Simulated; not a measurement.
Input and output of a relaxation of cell and atoms for CsI (P6_3/mmc, 4 atoms in the cell).

Method: LDA (PW92), default PAW files made with PBE (plane waves).

```
CELL_PARAMETERS angstrom
      5.68505     0.00000     0.00000
     -2.84253     4.92340     0.00000
      0.00000     0.00000     7.92357
ATOMIC_POSITIONS crystal
  Cs 0.00000 0.00000 0.00000
  Cs 0.00000 0.00000 0.50000
  I  0.33333 0.66667 0.25000
  I  0.66667 0.33333 0.75000
```

Reference input (self-consistent single point, DFT, LDA (PW92), plane waves, default PAW files made with PBE): basis.ecutwfc = 30.9 Ry; kpoints.mp_grid.grid = 4 4 2; hamiltonian.xc = lda; hamiltonian.pseudopotentials = {kind: paw} (the program's default PAW files); scf.occupations.method = gaussian; scf.occupations.width = 0.0037 Ry. This run's input differs from it in these lines:

Input for the program:
```diff
@@ -12,3 +12,3 @@
 basis:
-  ecutwfc: 30.9 Ry
+  ecutwfc: 43.4 Ry
 kpoints:
@@ -20,2 +20,4 @@
   occupations: { method: gaussian, width: 0.0037 Ry }
+relax:
+  cell: {}
 output:
```

Output, abridged:

```
   [... SCF lines of the steps left out ...]
relax step   1: F+E_penalty+E_count = -25727.35621157 eV  Δ(F+E_penalty+E_count) = +0.000e0 eV  max|allowed force component| = 1.446e-18 eV/Å  Δτ_max = 0.0000 Å  P = -0.855 GPa  Ω = 221.779 Å³  (7 SCF iters, dr2 threshold 1.00e-7 eV, accepted)
relax step   2: F+E_penalty+E_count = -25727.45260962 eV  Δ(F+E_penalty+E_count) = -9.640e-2 eV  max|allowed force component| = 1.084e-18 eV/Å  Δτ_max = 0.0000 Å  P = -0.493 GPa  Ω = 214.761 Å³  energy of the carried Pulay correction = +3.315e-5 eV  [...]
   [... lines left out ...]
relax step   6: F+E_penalty+E_count = -25727.58860496 eV  Δ(F+E_penalty+E_count) = -5.768e-5 eV  max|allowed force component| = 6.216e-18 eV/Å  Δτ_max = 0.0000 Å  P = -0.000 GPa  Ω = 206.855 Å³  energy of the carried Pulay correction = +7.215e-5 eV  [...]
relax step   7: F+E_penalty+E_count = -25727.58869052 eV  Δ(F+E_penalty+E_count) = -8.556e-5 eV  max|allowed force component| = 6.939e-18 eV/Å  Δτ_max = 0.0000 Å  P = +0.000 GPa  Ω = 206.855 Å³  stress off target by 2.09e-3 GPa  SCF on the basis [...]
basis re-selected at this cell: Δ(F+E_penalty+E_count) = -8.556e-5 eV, ΔP = +0.001 GPa vs the last step
the relaxation is at rest under the 24 symmetry operations that the run kept from its start: a minimum is not shown …
Stability not checked: this state was not tested for a lower state beside it, because too few of the mixer's solves of this state at the end of the SCF gave a …
Free energy (F): -25727.588691 eV
Internal energy: -25727.588691 eV  (E = F + TS)
   [... lines left out ...]
Fermi energy:    4.509434 eV
  cell:  # Å, volume = 206.8552 Å³
   [... lines left out ...]
  atoms:
    - { symbol: Cs, position: [2.0321065091946768e-34, -8.884936741441126e-35, 3.469446951953615e-17] }
    - { symbol: Cs, position: [2.235911632281606e-34, -6.923947861021662e-35, 0.5] }
    - { symbol: I, position: [0.33333333333333326, 0.6666666666666665, 0.2500000000000001] }
    - { symbol: I, position: [0.6666666666666665, 0.33333333333333326, 0.7500000000000001] }
```

The run converged. 

Summary of the result:
- Free energy E − TS (on the zero of these files) = -25727.5887 eV
- Top of the valence band (on the code's own zero) = 2.62 eV
- Gap on the k-point mesh = 3.77 eV
- Pressure = 0.00 GPa
- Final cell = a = b = 5.1271 Å, c = 9.0863 Å, α = β = 90.00°, γ = 120.00°
- Final volume per atom = 51.71 Å³
- Relaxation steps = 7

The starting cell was generated: these elements placed on a structure prototype, without a prior relaxation; it need not be a known phase or ordering of this composition. Spin-orbit coupling is off. The relaxation keeps the symmetry of its start, so its end need not be a minimum. The program's pressure includes its estimate of the finite-basis (Pulay) stress. One axis grew by 15 %.

Cost on one core of a shared machine: roughly 40 s.
